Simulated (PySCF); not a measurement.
Gas-phase reaction: 2 SiH2(NH2)2 + 2 SiH = 4 H2SiNH + H2

Energies from PySCF, thermal terms from the rigid-rotor harmonic-oscillator model, ideal gas at 1 bar. † marks an energy on the PBE0/def2-TZVP geometry and frequencies; other levels use their own. CCSD(T) freezes the core. Open shells (unrestricted): SiH (multiplicity 2, electronic degeneracy 4); the rest are closed-shell singlets. Spin-orbit splitting is ignored; it lowers the true energy and changes the entropy of SiH. No R ln 2 is added for the mirror-image form of SiH2(NH2)2. SiH2(NH2)2, H2SiNH: computed as isolated molecules; such fragments, hydroxides, amides, oligomers or adducts are transient or little studied in the gas. CCSD(T) isn't extrapolated to the basis-set limit; its ΔH°(298 K) is 239.5 kJ in def2-SVP and 230.0 kJ in def2-TZVPP. The harmonic model lacks anharmonicity and excited electronic states, which grow with temperature; levels with a mode under 35 cm⁻¹ are left out. Internal rotation in SiH2(NH2)2 is treated as a harmonic vibration of one conformer, which makes the entropy rough. Warning, large T1 diagnostic: H2SiNH (CCSD(T)/def2-SVP†).

| level | ΔE electronic, kJ | ΔH°(298 K), kJ | ΔS°(298 K), J/K | ΔG°(600 K), kJ |
|---|---|---|---|---|
| BLYP/def2-TZVP† | 184 | 134 | 137 | 53 |
| CCSD(T)/def2-SVP† | 289 | 240 | 137 | 158 |
| PBE/def2-SVP | 239 | 192 | 140 | 107 |
| PBE0/def2-TZVP | 306 | 257 | 137 | 175 |
| ωB97X-V/def2-TZVP† | 299 | 250 | 137 | 168 |
ΔH° is lowest at BLYP/def2-TZVP† and highest at PBE0/def2-TZVP. No reference value is set beside these.
